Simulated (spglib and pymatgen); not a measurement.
Simulated powder pattern, Co Kα, λ = 1.79026 Å (kinematic, ideal powder, no thermal factors, no anomalous dispersion; the 14 strongest lines at most, above 1 %, up to 2θ = 90°):

```
2θ (°)  I/Imax (%)
------  ----------
14.40           25
19.15           29
24.86           43
26.64           32
29.04           39
32.02          100
36.74           19
37.07           54
37.30           33
38.63           46
39.01           21
43.75           27
44.75           17
49.98           23
```

Q: To which candidate does the pattern belong?
A. Ag5PSeO4, P4/nmm, origin choice 1 (No. 129), a = b = 6.9853 Å, c = 7.3635 Å, α = β = γ = 90.00°
B. Ag2PHO4, P3₁12 (No. 151), a = b = 6.2826 Å, c = 9.0898 Å, α = β = 90.00°, γ = 120.00°
C. Ag5TePO4, P4/nmm, origin choice 1 (No. 129), a = b = 7.1449 Å, c = 7.3997 Å, α = β = γ = 90.00°
D. Ag2P2PdO7, C2/c (No. 15), a = 16.0199 Å, b = 5.8104 Å, c = 8.3401 Å, α = γ = 90.00°, β = 116.94°

A: D, Ag2P2PdO7, C2/c (No. 15), a = 16.0199 Å, b = 5.8104 Å, c = 8.3401 Å, α = γ = 90.00°, β = 116.94°

Other candidates: Ag5TePO4, DFT-relaxed, Materials Project mp-1191803; Ag5PSeO4, DFT-relaxed, Materials Project mp-1191916; Ag2PHO4, DFT-relaxed, Materials Project mp-707138.

Structure: Materials Project mp-1190325, relaxed with DFT. Analysis: spglib and pymatgen, 0.01 Å.
